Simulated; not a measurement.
Defect migration in amorphous Si27O24N20 (a melt-quenched model of 71 atoms): interstitial Li, charge state +1. The step: Li moves alone to another site; the atom moves 3.33 Å along (0.26, 0.22, -0.08) of the unit cell; the moving atom starts with neighbours N at 2.07; O at 1.87, O at 1.95 Å and ends with N at 2.20; O at 2.08, O at 2.36, O at 2.67; Si at 2.55 Å. A PBE band (plane-wave PAW, the Γ point alone, 71 host sites, 27 SCF runs with any check of the saddle's order, static, no finite-size correction) gives a forward barrier of 0.43 eV. The saddle point's order was not checked. The charge state is imposed; whether it is stable for some Fermi level was not computed. Sites that were not tried may lie lower. The start lies 0.11 eV above the lowest site run (PBE).

Single points at the band's start and saddle point can refine it. Rough cost of one point, in units of the band's mean SCF on the same machine:

```csv
Level,Cost of one point
"PBE, a 2×2×2 k-point mesh shifted by half a step",about 7
"r2SCAN at 500 eV, the Γ point alone",about 3
```

Task: Which of these move the barrier by more than 0.1 eV, and how far does each move it?

Result: Not one does. PBE, a 2×2×2 k-point mesh shifted by half a step: -0.01 eV; r2SCAN at 500 eV, the Γ point alone: +0.06 eV. Each functional is compared with PBE at the same k-points.

The program is a quantum-chemistry and plane-wave code.
